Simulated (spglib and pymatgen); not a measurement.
Space group R-3m, hexagonal axes (No. 166); a = b = 3.767 Å, c = 18.773 Å, α = β = 90.00°, γ = 120.00°

| atom | site | symmetry | x | y | z |
|---|---|---|---|---|---|
| Ho | 6c | 3m | 0.0000 | 0.0000 | 0.2586 |
| O | 6c | 3m | 0.0000 | 0.0000 | 0.3787 |
| F | 6c | 3m | 0.0000 | 0.0000 | 0.1304 |

List the strongest reflections for neutron radiation (λ = 1.5401 Å).

Simulated powder pattern, neutron, λ = 1.5401 Å (kinematic, ideal powder, no thermal factors, coherent scattering alone; the 30 strongest lines at most, above 1 %, up to 2θ = 90°):

| 2θ (°) | d (Å) | I/Imax (%) | hkl |
|---|---|---|---|
| 28.50 | 3.129 | 12 | (0006) |
| 28.94 | 3.082 | 43 | (0 1 -1 2) |
| 33.41 | 2.679 | 6.4 | (1 0 -1 4) |
| 43.33 | 2.086 | 3.8 | (0009) |
| 43.64 | 2.072 | 6.1 | (1 0 -1 7) |
| 47.69 | 1.905 | 91 | (0 1 -1 8) |
| 48.26 | 1.884 | 100 | (1 1 -2 0) |
| 56.49 | 1.627 | 11 | (1 0 -1 10) |
| 57.00 | 1.614 | 21 | (1 1 -2 6) |
| 57.26 | 1.607 | 13 | (2 0 -2 2) |
| 58.98 | 1.564 | 1.2 | (0 0 0 12) |
| 59.97 | 1.541 | 2.4 | (0 2 -2 4) |
| 66.85 | 1.398 | 11 | (1 1 -2 9) |
| 67.08 | 1.394 | 3.1 | (0 2 -2 7) |
| 70.19 | 1.339 | 50 | (2 0 -2 8) |
| 75.95 | 1.252 | 3.5 | (0 0 0 15) |
| 76.76 | 1.240 | 3.4 | (0 1 -1 14) |
| 77.42 | 1.231 | 7.3 | (0 2 -2 10) |
| 78.08 | 1.223 | 17 | (1 2 -3 2) |
| 79.56 | 1.203 | 5.0 | (1 1 -2 12) |
| 80.43 | 1.193 | 3.2 | (2 1 -3 4) |
| 86.84 | 1.120 | 4.5 | (2 1 -3 7) |
| 88.45 | 1.104 | 28 | (1 0 -1 16) |
| 89.73 | 1.092 | 77 | (1 2 -3 8) |

The structure is the DFT-relaxed one (GGA, GGA+U or r2SCAN) of Materials Project entry mp-1072114. Worked out with spglib and pymatgen to 0.01 Å.
